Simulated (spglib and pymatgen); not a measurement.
Simulated powder pattern, Cu Kα, λ = 1.54184 Å (kinematic, ideal powder, no thermal factors, no anomalous dispersion; the 14 strongest lines at most, above 1 %, up to 2θ = 90°):

```
2θ (°)  I/Imax (%)
------  ----------
18.53          2.5
21.43          6.2
30.49          100
35.91          2.1
37.57           14
43.66           33
49.13          3.5
54.18           39
63.45           20
67.80          1.9
72.02           17
76.14          4.1
80.18          6.6
88.15           21
```

To which candidate does the pattern belong?
(A) Ba2ZrTiO6, Fm-3m (No. 225), a = b = c = 8.2934 Å, α = β = γ = 90.00°
(B) Ba2ZrInO6, Fm-3m (No. 225), a = b = c = 8.5626 Å, α = β = γ = 90.00°
(C) Ba8Zr3(SbO6)4, I4/mmm (No. 139), a = b = 8.3923 Å, c = 16.8741 Å, α = β = γ = 90.00°
(D) BaLa2Ti3O10, Cmcm (No. 63), a = 3.9215 Å, b = 28.7328 Å, c = 7.7444 Å, α = β = γ = 90.00°

A, Ba2ZrTiO6, Fm-3m (No. 225), a = b = c = 8.2934 Å, α = β = γ = 90.00°

Other candidates: BaLa2Ti3O10, DFT-relaxed, Materials Project mp-1202623; Ba2ZrInO6, DFT-relaxed, Materials Project mp-1228073; Ba8Zr3(SbO6)4, DFT-relaxed, Materials Project mp-667372.

The structure is the DFT-relaxed one (GGA, GGA+U or r2SCAN) of Materials Project entry mp-1078457. (spglib and pymatgen; tolerance 0.01 Å.)
